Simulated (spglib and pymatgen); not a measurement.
Space group P-1 (No. 2); a = 4.7632 Å, b = 4.7896 Å, c = 5.1488 Å, α = 63.02°, β = 62.70°, γ = 60.74°

| atom | site | symmetry | x | y | z |
|---|---|---|---|---|---|
| Co | 1a | -1 | 0.0000 | 0.0000 | 0.0000 |
| Co | 1h | -1 | 0.5000 | 0.5000 | 0.5000 |
| F | 2i | 1 | 0.2503 | 0.8763 | 0.2608 |
| F | 2i | 1 | 0.6052 | 0.2563 | 0.2544 |
| F | 2i | 1 | 0.1202 | 0.3849 | 0.7509 |

Problem. Describe the stacking of atomic layers parallel to (110) and the surface mesh of an ideal cut.

Solution. Surface mesh 4.830 Å × 5.149 Å, angle 90.1°, area 24.87 Å². The stacking repeats (up to a lateral shift) every 3.498 Å. Layers (atoms within 0.1 Å grouped), per mesh:

| layer | height (Å) | atoms | formal charge | gap to next (Å) |
|---|---|---|---|---|
| 1 | 0.02 | F2 | -2 | 1.29 |
| 2 | 1.30 | F2 | -2 | 0.46 |
| 3 | 1.77 | Co2 | +6 | 0.46 |
| 4 | 2.23 | F2 | -2 | 1.29 |

With formal charges Co +3, F -1: every repeat unit of whole layers carries a dipole, Tasker type III (polar); the ideal cut needs charge compensation.

The structure is the DFT-relaxed one (GGA, GGA+U or r2SCAN) of Materials Project entry mp-559473. Analysis: spglib and pymatgen, 0.01 Å.
